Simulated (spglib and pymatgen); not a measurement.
**Rb2Bi4Se7: a form to analyse**

```yaml
crystal:
  lattice:
    - [13.17593, 0.00000, 0.00000]
    - [0.00000, 4.23495, 0.00000]
    - [-0.82014, 0.00000, 15.19156]
  atoms:
    - { symbol: Rb, position: [0.43710, 0.75000, 0.81430] }
    - { symbol: Rb, position: [0.56290, 0.25000, 0.18570] }
    - { symbol: Rb, position: [0.17520, 0.25000, 0.62420] }
    - { symbol: Rb, position: [0.82480, 0.75000, 0.37580] }
    - { symbol: Bi, position: [0.16420, 0.75000, 0.27940] }
    - { symbol: Bi, position: [0.83580, 0.25000, 0.72060] }
    - { symbol: Bi, position: [0.39240, 0.25000, 0.43030] }
    - { symbol: Bi, position: [0.60760, 0.75000, 0.56970] }
    - { symbol: Bi, position: [0.26950, 0.25000, 0.04880] }
    - { symbol: Bi, position: [0.73050, 0.75000, 0.95120] }
    - { symbol: Bi, position: [0.05930, 0.75000, 0.87570] }
    - { symbol: Bi, position: [0.94070, 0.25000, 0.12430] }
    - { symbol: Se, position: [0.40570, 0.75000, 0.03680] }
    - { symbol: Se, position: [0.59430, 0.25000, 0.96320] }
    - { symbol: Se, position: [0.00620, 0.25000, 0.30220] }
    - { symbol: Se, position: [0.99380, 0.75000, 0.69780] }
    - { symbol: Se, position: [0.30700, 0.25000, 0.24140] }
    - { symbol: Se, position: [0.69300, 0.75000, 0.75860] }
    - { symbol: Se, position: [0.21140, 0.25000, 0.85620] }
    - { symbol: Se, position: [0.78860, 0.75000, 0.14380] }
    - { symbol: Se, position: [0.09370, 0.75000, 0.08450] }
    - { symbol: Se, position: [0.90630, 0.25000, 0.91550] }
    - { symbol: Se, position: [0.24110, 0.75000, 0.45870] }
    - { symbol: Se, position: [0.75890, 0.25000, 0.54130] }
    - { symbol: Se, position: [0.54220, 0.75000, 0.38760] }
    - { symbol: Se, position: [0.45780, 0.25000, 0.61240] }
```

Find the space group, the conventional cell and the occupied Wyckoff positions.

Monoclinic, point group 2/m, Pearson symbol mP26; the primitive cell holds 26 atoms. Sites, in one of the equivalent choices of origin:

Space group P2₁/m (No. 11); a = 13.1759 Å, b = 4.2350 Å, c = 15.2137 Å, α = γ = 90.00°, β = 93.09°

```json
[
 {"atom": "Rb", "site": "2e", "symmetry": "m", "x": "0.5629", "y": "0.2500", "z": "0.1857"},
 {"atom": "Rb", "site": "2e", "symmetry": "m", "x": "0.1752", "y": "0.2500", "z": "0.6242"},
 {"atom": "Bi", "site": "2e", "symmetry": "m", "x": "0.1642", "y": "0.7500", "z": "0.2794"},
 {"atom": "Bi", "site": "2e", "symmetry": "m", "x": "0.3924", "y": "0.2500", "z": "0.4303"},
 {"atom": "Bi", "site": "2e", "symmetry": "m", "x": "0.2695", "y": "0.2500", "z": "0.0488"},
 {"atom": "Bi", "site": "2e", "symmetry": "m", "x": "0.9407", "y": "0.2500", "z": "0.1243"},
 {"atom": "Se", "site": "2e", "symmetry": "m", "x": "0.4057", "y": "0.7500", "z": "0.0368"},
 {"atom": "Se", "site": "2e", "symmetry": "m", "x": "0.0062", "y": "0.2500", "z": "0.3022"},
 {"atom": "Se", "site": "2e", "symmetry": "m", "x": "0.3070", "y": "0.2500", "z": "0.2414"},
 {"atom": "Se", "site": "2e", "symmetry": "m", "x": "0.2114", "y": "0.2500", "z": "0.8562"},
 {"atom": "Se", "site": "2e", "symmetry": "m", "x": "0.0937", "y": "0.7500", "z": "0.0845"},
 {"atom": "Se", "site": "2e", "symmetry": "m", "x": "0.2411", "y": "0.7500", "z": "0.4587"},
 {"atom": "Se", "site": "2e", "symmetry": "m", "x": "0.4578", "y": "0.2500", "z": "0.6124"}
]
```

The structure is the DFT-relaxed one (GGA, GGA+U or r2SCAN) of Materials Project entry mp-1219787. Worked out with spglib and pymatgen to 0.01 Å.
